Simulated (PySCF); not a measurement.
Gas-phase reaction: 2 AlH₃.NH₃ + 3 AlH ⇌ 5 AlH₃ + N₂

Method: PySCF energies (xtb for GFN2) plus ideal-gas RRHO corrections (1 bar). † marks an energy on the PBE0/def2-TZVP geometry and frequencies; other levels use their own. MP2 freezes the core. 6-31G* has spherical d functions here. All species are closed-shell singlets. B3LYP is the form with VWN-RPA correlation. Adducts (AlH₃.NH₃) have no counterpoise correction, and HF, PBE, BLYP, B3LYP and PBE0 lack dispersion. AlH₃.NH₃, AlH₃: computed as isolated molecules; such fragments, hydroxides, amides, oligomers or adducts are transient or little studied in the gas. MP2 isn't extrapolated to the basis-set limit; its ΔH°(298 K) is -93.6 kJ in def2-SVP and -74.6 kJ in def2-TZVPP. The harmonic model lacks anharmonicity and excited electronic states, which grow with temperature; levels with a mode under 35 cm⁻¹ are left out.

ΔH° and ΔS° at 298 K: B3LYP/6-31G* -52 kJ, 125 J/K; BLYP/def2-TZVP† -74 kJ, 125 J/K; GFN2-xTB -384 kJ, 103 J/K; MP2/def2-SVP† -94 kJ, 125 J/K; PBE0/def2-QZVP† -14 kJ, 125 J/K.

Task: With the heat capacities included, give log10 K (1 bar) at 500, 1000, 1200, 1400, 2000 K from B3LYP/6-31G*, BLYP/def2-TZVP†, GFN2-xTB, MP2/def2-SVP†, PBE0/def2-QZVP†.

Result: 
```tsv
T (K)	B3LYP/6-31G*	BLYP/def2-TZVP†	GFN2-xTB	MP2/def2-SVP†	PBE0/def2-QZVP†
500	12.0	14.3	45.4	16.3	8.0
1000	9.3	10.4	25.1	11.4	7.2
1200	8.8	9.7	21.7	10.6	7.1
1400	8.5	9.2	19.3	10.0	7.0
2000	7.9	8.4	14.9	8.9	6.8
```
